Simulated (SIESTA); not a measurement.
## A self-consistent single point of MgH₂ (P1, 3 atoms in the cell) with SIESTA

Computed with GGA PBEsol, numerical atomic orbitals DZP, PseudoDojo PBEsol standard norm-conserving potentials (rewritten from UPF to PSML) run with SIESTA.

This input was run:

```
# files in the folder: Mg.psml H.psml (PseudoDojo PBEsol standard)
SystemName  MgH2
SystemLabel mgh2

NumberOfAtoms                3
NumberOfSpecies              2
%block ChemicalSpeciesLabel
  1 12 Mg
  2 1 H
%endblock ChemicalSpeciesLabel
LatticeConstant              3.367334 Ang
%block LatticeVectors
     0.000000000    0.707106869    0.707106869
     0.707106869    0.000000000    0.707106869
     0.707106869    0.707106869    0.000000000
%endblock LatticeVectors
AtomicCoordinatesFormat      Fractional
%block AtomicCoordinatesAndAtomicSpecies
    -0.002873000    0.013802000   -0.036838000  1
     0.760245000    0.761224000    0.738912000  2
     0.242628000    0.224974000    0.297925000  2
%endblock AtomicCoordinatesAndAtomicSpecies

XC.functional                GGA
XC.authors                   PBEsol
PAO.BasisSize                DZP
PAO.EnergyShift              0.005 Ry
MeshCutoff                   400 Ry
%block kgrid.MonkhorstPack
   11   0   0  0.0
    0  11   0  0.0
    0   0  11  0.0
%endblock kgrid.MonkhorstPack
OccupationFunction           FD
ElectronicTemperature        50.0 meV

MaxSCFIterations             150
SCF.Mixer.Method             Broyden
SCF.Mixer.Weight             0.1
SCF.Mixer.History            8
SCF.DM.Tolerance             1.0E-04
Diag.ParallelOverK           true
WriteForces                  true
```

The program printed (abridged):

```
reinit: Reading from file input.fdf

reinit: System Name: MgH2
reinit: System Label: mgh2

coor:   Atomic-coordinates input format  =     Fractional

siesta: Atomic coordinates (Bohr) and species
siesta:     -0.10365  -0.17868   0.04918  1        1
siesta:      6.74995   6.74555   6.84594  2        2
siesta:      2.35282   2.43225   2.10400  2        3

siesta: System type = bulk

initatomlists: Number of atoms, orbitals, and projectors:      3    19    18

siesta: ******************** Simulation parameters ****************************
redata: Spin configuration                          = none
redata: Time-Reversal Symmetry                      = T
redata: Number of Atomic Species                    =        2
redata: Mesh Cutoff                                 =   400.0000 Ry
redata: Net charge of the system                    =     0.0000 |e|
redata: Min. number of SCF Iter                     =        0
redata: Max. number of SCF Iter                     =      150
redata: SCF convergence failure will abort job
redata: SCF mix quantity                            = Hamiltonian
redata: Mix DM or H after convergence               =   F
redata: Recompute H after scf cycle                 =   F
redata: Mix DM in first SCF step                    =   T
redata: No kicks to SCF
redata: DM Mixing Weight for Kicks                  =     0.5000
redata: Require Harris convergence for SCF          =   F
redata: Harris energy tolerance for SCF             =     0.000100 eV
redata: Require DM convergence for SCF              =   T
redata: DM tolerance for SCF                        =     0.000100
redata: Require EDM convergence for SCF             =   F
redata: EDM tolerance for SCF                       =     0.001000 eV
redata: Require H convergence for SCF               =   T
redata: Hamiltonian tolerance for SCF               =     0.001000 eV
redata: Require (free) Energy convergence for SCF   =   F
redata: (free) Energy tolerance for SCF             =     0.000100 eV
redata: Using DFT-D3 dispersion                     =   F
redata: Using Saved Data (generic)                  =   F
redata: Method of Calculation                       = Diagonalization
redata: Electronic Temperature                      =   580.2259 K
redata: Number of TDED substeps                     =        3
redata: Dynamics option                             = Single-point calculation
redata: Save all siesta data in one NC              =   F
redata: ***********************************************************************

%block SCF.Mixers
  Broyden
%endblock SCF.Mixers

%block SCF.Mixer.Broyden
  # Mixing method
  method broyden

  # Mixing options
  weight 0.1000
  weight.linear 0.1000
  weight.prime 0.1000
  history 8
%endblock SCF.Mixer.Broyden

DM_history_depth set to one: no extrapolation allowed by default for geometry relaxation
Size of DM history Fstack: 1
Total number of electrons:    12.000000
Total ionic charge:    12.000000

* ProcessorY, Blocksize:    1  20

* Orbital distribution balance (max,min):    19    19

 Kpoints in:          726 . Kpoints trimmed:          666

siesta: k-grid: Number of k-points = 666
siesta: k-points from Monkhorst-Pack grid
siesta: k-cutoff (effective) =    18.520 Ang
siesta: k-point supercell and displacements
siesta: k-grid:    11     0     0      0.000
siesta: k-grid:     0    11     0      0.000
siesta: k-grid:     0     0    11      0.000

diag: Algorithm                                     = D&C
diag: Parallel over k                               =   F
diag: Use parallel 2D distribution                  =   F
diag: Parallel block-size                           = 20
diag: Parallel distribution                         =     1 x     1
diag: Used triangular part                          = Lower
diag: Absolute tolerance                            =  0.100E-15
diag: Orthogonalization factor                      =  0.100E-05
diag: Memory factor                                 =  1.0000

superc: Internal auxiliary supercell:     7 x     7 x     7  =     343
superc: Number of atoms, orbitals, and projectors:   1029   6517   6174

                        Single-point calculation

superc: Internal auxiliary supercell:     7 x     7 x     7  =     343
superc: Number of atoms, orbitals, and projectors:   1029   6517   6174

outcell: Unit cell vectors (Ang):
        0.000000    2.381065    2.381065
        2.381065    0.000000    2.381065
        2.381065    2.381065    0.000000

outcell: Cell vector modules (Ang)   :    3.367334    3.367334    3.367334
outcell: Cell angles (23,13,12) (deg):     60.0000     60.0000     60.0000
outcell: Cell volume (Ang**3)        :     26.9988
new_DM -- step:     1
Initializing Density Matrix...

Attempting to read DM from file... Failed...
DM filled with atomic data:

InitMesh: MESH = 36 x 36 x 36 = 46656
InitMesh: Mesh cutoff (required, used) =   400.000   473.834 Ry

stepf: Fermi-Dirac step function

        iscf     Eharris(eV)        E_KS(eV)     FreeEng(eV)     dDmax    Ef(eV) dHmax(eV)
   scf:    1    -1638.920881    -1644.037748    -1644.038006  1.847402 -4.680615  4.591517
   scf:    2    -1644.201244    -1644.120277    -1644.121052  0.049621 -4.574233  4.020230
   scf:    3    -1644.556694    -1644.385257    -1644.388680  0.456843 -3.909871  0.219540
   scf:    4    -1644.386723    -1644.386038    -1644.389669  0.017437 -3.928481  0.273333
   scf:    5    -1644.386811    -1644.386509    -1644.390352  0.023229 -3.984888  0.016011
   scf:    6    -1644.386442    -1644.386478    -1644.390351  0.004319 -3.989946  0.012279
   scf:    7    -1644.386497    -1644.386487    -1644.390355  0.000826 -3.989523  0.007565
   scf:    8    -1644.386496    -1644.386492    -1644.390357  0.000319 -3.989755  0.004603
   scf:    9    -1644.386491    -1644.386492    -1644.390358  0.000096 -3.990223  0.003907
   scf:   10    -1644.386506    -1644.386499    -1644.390359  0.000922 -3.989440  0.000635
   scf:   11    -1644.386499    -1644.386499    -1644.390359  0.000016 -3.989526  0.000769

SCF Convergence by DM+H criterion
max |DM_out - DM_in|         :     0.0000159144
max |H_out - H_in|      (eV) :     0.0007688093
SCF cycle converged after 11 iterations

Using DM_out to compute the final energy and forces

siesta: E_KS(eV) =            -1644.3865

siesta: E_KS - E_eggbox =     -1644.3865

siesta: Atomic forces (eV/Ang):
     1    0.475871    0.625524   -0.291041
     2   -0.029257   -0.015416   -0.285710
     3   -0.452539   -0.598621    0.567761
   Tot   -0.005926    0.011487   -0.008990
   Max    0.625524
   Res    0.430846    sqrt( Sum f_i^2 / 3N )
   Max    0.625524    constrained

Stress tensor Voigt[x,y,z,yz,xz,xy] (kbar):      -30.68      -28.46      -29.83        8.06       11.62      -19.23
(Free)E + p*V (eV/cell)    -1643.8906
Target enthalpy (eV/cell)    -1644.3904

siesta: Program's energy decomposition (eV):
siesta: Ebs     =      -487.276250
siesta: Eions   =      2031.082843
siesta: Ena     =       159.417429
siesta: Ekin    =       947.764067
siesta: Enl     =      -495.161235
siesta: Eso     =         0.000000
siesta: Edftu   =         0.000000
siesta: DEna    =         4.360290
siesta: DUscf   =         1.203827
siesta: DUext   =         0.000000
siesta: Ex      =      -216.206649
siesta: Ec      =       -14.681386
siesta: Exc     =      -230.888034
siesta: Eharris =     -1644.386499
siesta: Etot    =     -1644.386499
siesta: FreeEng =     -1644.390359

siesta: Atomic forces (eV/Ang):
siesta:      1    0.475871    0.625524   -0.291041
siesta:      2   -0.029257   -0.015416   -0.285710
siesta:      3   -0.452539   -0.598621    0.567761
siesta: ----------------------------------------
siesta:    Tot   -0.005926    0.011487   -0.008990

siesta: Stress tensor (static) (eV/Ang**3):
siesta:    -0.019149   -0.012001    0.007251
siesta:    -0.012001   -0.017764    0.005029
siesta:     0.007251    0.005029   -0.018616

siesta: Cell volume =         26.998756 Ang**3

siesta: Pressure (static):
siesta:                Solid            Molecule  Units
siesta:           0.00020160          0.00046834  Ry/Bohr**3
siesta:           0.01850970          0.04300140  eV/Ang**3
siesta:          29.65580957         68.89584138  kBar
```

The run converged in 11 iterations.

The starting cell comes from a database of computed structures (which also holds hypothetical and non-ambient phases and stackings), without a prior relaxation at this level. Its atoms were displaced at random from the sites of space group no. 225. Values carry the incompleteness of an atom-centred basis.
